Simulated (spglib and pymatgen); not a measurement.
```
Sm3Y
1.0
    7.38730     0.00000     0.00000
   -3.69365     6.39759     0.00000
    0.00000     0.00000     5.89392
Sm Y
6 2
Direct
  0.16847   0.33695   0.25000
  0.83153   0.66305   0.75000
  0.83153   0.16847   0.75000
  0.16847   0.83153   0.25000
  0.66305   0.83153   0.25000
  0.33695   0.16847   0.75000
  0.33333   0.66667   0.75000
  0.66667   0.33333   0.25000
```

Problem. Give the reciprocal lattice vectors (with 2π) and the volume of the Brillouin zone.

Solution. rows in 1/Å:
```
0.8505  0.4911  0.0000
0.0000  0.9821  0.0000
0.0000  0.0000  1.0660
```

Zone volume 0.8905 Å⁻³.

Problem. How many irreducible k-points remain of a Γ-centred 7×7×8 mesh, with time reversal?

Solution. 40 of 392.

Problem. Which high-symmetry points and path would a band plot use?

Solution. This is not unique; one that fits is the path of Hinuma et al. (seekpath, lattice type hP2): Γ–M, M–K, K–Γ, Γ–A, A–L, L–H, H–A, L–M, H–K.

```tsv
point	k1	k2	k3
Γ	0.0000	0.0000	0.0000
M	0.5000	0.0000	0.0000
K	0.3333	0.3333	0.0000
A	0.0000	0.0000	0.5000
L	0.5000	0.0000	0.5000
H	0.3333	0.3333	0.5000
```

The structure is the DFT-relaxed one (GGA, GGA+U or r2SCAN) of Materials Project entry mp-979234. Analysis: spglib and pymatgen, 0.01 Å.
